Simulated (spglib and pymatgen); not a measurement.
Space group Cc (No. 9); a = 17.078 Å, b = 7.194 Å, c = 9.238 Å, α = 90.00°, β = 98.05°, γ = 90.00°

| atom | site | symmetry | x | y | z |
|---|---|---|---|---|---|
| K | 4a | 1 | 0.2414 | 0.3465 | 0.2171 |
| K | 4a | 1 | 0.4408 | 0.1294 | 0.6490 |
| Ni | 4a | 1 | 0.1204 | 0.1541 | 0.8243 |
| N | 4a | 1 | 0.1660 | 0.1674 | 0.5248 |
| N | 4a | 1 | 0.2954 | 0.1645 | 0.9036 |
| N | 4a | 1 | 0.4406 | 0.4266 | 0.2874 |
| N | 4a | 1 | 0.0624 | 0.5550 | 0.4154 |
| O | 4a | 1 | 0.3050 | 0.0723 | 0.7929 |
| O | 4a | 1 | 0.2307 | 0.7384 | 0.4050 |
| O | 4a | 1 | 0.0254 | 0.4191 | 0.4512 |
| O | 4a | 1 | 0.1369 | 0.0655 | 0.6167 |
| O | 4a | 1 | 0.4279 | 0.2731 | 0.3441 |
| O | 4a | 1 | 0.0109 | 0.0233 | 0.7677 |
| O | 4a | 1 | 0.1638 | 0.1052 | 0.3936 |
| O | 4a | 1 | 0.0801 | 0.5725 | 0.2847 |
| O | 4a | 1 | 0.3455 | 0.1696 | 0.0165 |
| O | 4a | 1 | 0.3849 | 0.5380 | 0.2465 |
| O | 4a | 1 | 0.0836 | 0.3095 | 0.0028 |
| O | 4a | 1 | 0.1962 | 0.6784 | 0.0558 |

Primitive lattice vectors (Å):
```
 8.5389  -3.5968   0.0000
 8.5389   3.5968   0.0000
-1.2941   0.0000   9.1465
```

Question: Compute the reciprocal basis b1, b2, b3 (a_i·b_j = 2π δ_ij).

Answer: rows in 1/Å:
```
 0.3679  -0.8734   0.0521
 0.3679   0.8734   0.0521
 0.0000   0.0000   0.6869
```

Zone volume 0.4415 Å⁻³.

Question: Reduce the Γ-centred 8×8×6 Monkhorst–Pack mesh by symmetry and time reversal: how many points are left?

Answer: 114 of 384.

Coordinates from mp-556059 of the Materials Project (computed, not measured). Worked out with spglib and pymatgen to 0.01 Å.
